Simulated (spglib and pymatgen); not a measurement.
```cif
data_Er16O56Ru16
_chemical_formula_sum 'Er16 Ru16 O56'
_space_group_name_H-M_alt 'Fd-3m :1'
_space_group_IT_number 227
_space_group_name_Hall 'F 4d 2 3 -1d'
_cell_length_a 10.16440
_cell_length_b 10.16440
_cell_length_c 10.16440
_cell_angle_alpha 90.000
_cell_angle_beta 90.000
_cell_angle_gamma 90.000
loop_
_atom_site_label
_atom_site_type_symbol
_atom_site_symmetry_multiplicity
_atom_site_Wyckoff_symbol
_atom_site_fract_x
_atom_site_fract_y
_atom_site_fract_z
_atom_site_occupancy
Er1 Er 16 d 0.62500 0.62500 0.62500 1
Ru1 Ru 16 c 0.12500 0.12500 0.12500 1
O1 O 8 b 0.50000 0.50000 0.50000 1
O2 O 48 f 0.00000 0.00000 0.21159 1
```

Decompose the zone-centre vibrations into irreducible representations and say which are IR or Raman active.

Point group m-3m, 22 atoms in the primitive cell, 66 modes. Γ = A1g + Eg + 2T1g + 4T2g + 3A2u + 3Eu + 8T1u + 4T2u. Acoustic: T1u. IR active: 7T1u. Raman active: A1g + Eg + 4T2g. Silent: 2T1g + 3A2u + 3Eu + 4T2u. (Labels as in phonopy's character tables, standard setting.)

Structure: Materials Project mp-30902, relaxed with DFT. By spglib and pymatgen, symprec 0.01 Å.
